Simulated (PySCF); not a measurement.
Gas-phase reaction: F2 + C2H5F → CH3CHF2 + HF

Computed with PySCF and rigid-rotor harmonic-oscillator thermochemistry at 1 bar. † marks an energy on the PBE0/def2-TZVP geometry and frequencies. MP2 freezes the core. All species are closed-shell singlets. MP2 isn't extrapolated to the basis-set limit; its ΔH°(298 K) is -514.6 kJ in def2-SVP and -529.5 kJ in def2-TZVPP. The harmonic model lacks anharmonicity and excited electronic states, which grow with temperature; levels with a mode under 35 cm⁻¹ are left out. Internal rotation in C2H5F, CH3CHF2 is treated as a harmonic vibration of one conformer, which makes the entropy rough.

ΔH° and ΔS° at 298 K: BLYP/def2-TZVP† -458 kJ, -11 J/K; MP2/def2-SVP† -515 kJ, -11 J/K; PBE/def2-TZVP† -468 kJ, -11 J/K; PBE0/def2-QZVP† -504 kJ, -11 J/K.

Question: With the heat capacities included, give log10 K (1 bar) at 600, 800, 1400, 1800, 2000 K from BLYP/def2-TZVP†, MP2/def2-SVP†, PBE/def2-TZVP†, PBE0/def2-QZVP†.

Answer: 
| T (K) | BLYP/def2-TZVP† | MP2/def2-SVP† | PBE/def2-TZVP† | PBE0/def2-QZVP† |
|---|---|---|---|---|
| 600 | 39.4 | 44.3 | 40.3 | 43.4 |
| 800 | 29.5 | 33.2 | 30.1 | 32.5 |
| 1400 | 16.8 | 18.9 | 17.1 | 18.5 |
| 1800 | 13.0 | 14.6 | 13.3 | 14.3 |
| 2000 | 11.7 | 13.1 | 11.9 | 12.9 |
